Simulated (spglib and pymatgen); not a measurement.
Space group P6₃/mmc (No. 194); a = b = 11.0689 Å, c = 4.0958 Å, α = β = 90.00°, γ = 120.00°

| atom | site | symmetry | x | y | z |
|---|---|---|---|---|---|
| Pm | 2d | -6m2 | 0.6667 | 0.3333 | 0.2500 |
| I | 6h | mm2 | 0.2106 | 0.4212 | 0.2500 |

**Question.** Decompose the zone-centre vibrations into irreducible representations and say which are IR or Raman active.

**Answer.** Point group 6/mmm, 8 atoms in the primitive cell, 24 modes. Γ = A1g + A2g + 2B1g + E1g + 3E2g + 2A2u + B1u + B2u + 3E1u + E2u. Acoustic: A2u + E1u. IR active: A2u + 2E1u. Raman active: A1g + E1g + 3E2g. Silent: A2g + 2B1g + B1u + B2u + E2u. (Labels as in phonopy's character tables, standard setting.)

Structure: Materials Project mp-863695, relaxed with DFT. By spglib and pymatgen, symprec 0.01 Å.
